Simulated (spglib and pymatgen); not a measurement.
```
AlHSO5
1.0
    3.57862    -3.62745     0.00000
    3.57862     3.62745     0.00000
   -3.42998     0.00000     6.18843
Al H S O
2 2 2 10
Direct
  0.50000   0.50000   0.00000
  0.50000   0.50000   0.50000
  0.71940   0.28060   0.25000
  0.28060   0.71940   0.75000
  0.13088   0.86912   0.25000
  0.86912   0.13088   0.75000
  0.19534   0.17928   0.34954
  0.80466   0.82072   0.65046
  0.82072   0.80466   0.15046
  0.17928   0.19534   0.84954
  0.25849   0.76055   0.08336
  0.74151   0.23945   0.91664
  0.23945   0.74151   0.41664
  0.76055   0.25849   0.58336
  0.58478   0.41522   0.25000
  0.41522   0.58478   0.75000
```

Question: Compute the reciprocal basis b1, b2, b3 (a_i·b_j = 2π δ_ij).

Answer: rows in 1/Å:
```
 0.8779  -0.8661   0.4866
 0.8779   0.8661   0.4866
 0.0000   0.0000   1.0153
```

Zone volume 1.544 Å⁻³.

Question: Reduce the Γ-centred 6×6×4 Monkhorst–Pack mesh by symmetry and time reversal: how many points are left?

Answer: 47 of 144.

The structure is the DFT-relaxed one (GGA, GGA+U or r2SCAN) of Materials Project entry mp-1105277. Worked out with spglib and pymatgen to 0.01 Å.
